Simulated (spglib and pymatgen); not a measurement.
# Sr11Al4Sn3: one structure

Space group Fm-3m (No. 225); a = 17.4326 Å, b = 17.4326 Å, c = 17.4326 Å, α = 90.00°, β = 90.00°, γ = 90.00°

```
atom  site  symmetry       x       y       z
----  ----  --------  ------  ------  ------
Sr     32f       .3m  0.1291  0.1291  0.1291
Sr     48i      m.m2  0.1673  0.1673  0.5000
Sr      4b      m-3m  0.5000  0.5000  0.5000
Sr      4a      m-3m  0.0000  0.0000  0.0000
Al     32f       .3m  0.3054  0.3054  0.3054
Sn     24e      4m.m  0.0000  0.0000  0.2174
```

**Question.** List the strongest reflections for Fe Kα radiation (λ = 1.93735 Å).

**Answer.** Simulated powder pattern, Fe Kα, λ = 1.93735 Å (kinematic, ideal powder, no thermal factors, no anomalous dispersion; the 30 strongest lines at most, above 1 %, up to 2θ = 90°):

| 2θ (°) | I/Imax (%) | hkl |
|---|---|---|
| 11.05 | 5.0 | (111) |
| 12.76 | 11 | (200) |
| 18.08 | 5.3 | (220) |
| 22.20 | 9.4 | (222) |
| 33.56 | 100 | (333)+(511) |
| 36.64 | 60 | (440) |
| 38.38 | 68 | (531) |
| 38.95 | 80 | (600)+(442) |
| 42.74 | 12 | (533) |
| 43.26 | 16 | (622) |
| 47.24 | 7.4 | (640) |
| 50.53 | 21 | (731)+(553) |
| 52.79 | 9.5 | (800) |
| 56.26 | 25 | (660)+(822) |
| 57.53 | 9.5 | (751)+(555) |
| 60.83 | 14 | (911)+(753) |
| 61.23 | 7.8 | (842) |
| 65.97 | 33 | (844) |
| 67.13 | 15 | (933)+(771) |
| 70.17 | 15 | (951)+(773) |
| 70.55 | 5.4 | (666)+(10 2 2) |
| 73.15 | 5.6 | (953) |
| 73.52 | 5.5 | (10 4 0)+(864) |
| 76.09 | 14 | (775)+(11 1 1) |
| 77.90 | 4.9 | (880) |
| 78.99 | 19 | (955)+(971) |
| 79.35 | 4.6 | (10 4 4)+(882) |
| 81.86 | 10 | (11 3 3)+(973) |
| 86.48 | 5.3 | (12 2 2)+(10 6 4) |
| 89.32 | 8.6 | (12 4 0) |

Coordinates from mp-571154 of the Materials Project (computed, not measured). (spglib and pymatgen; tolerance 0.01 Å.)
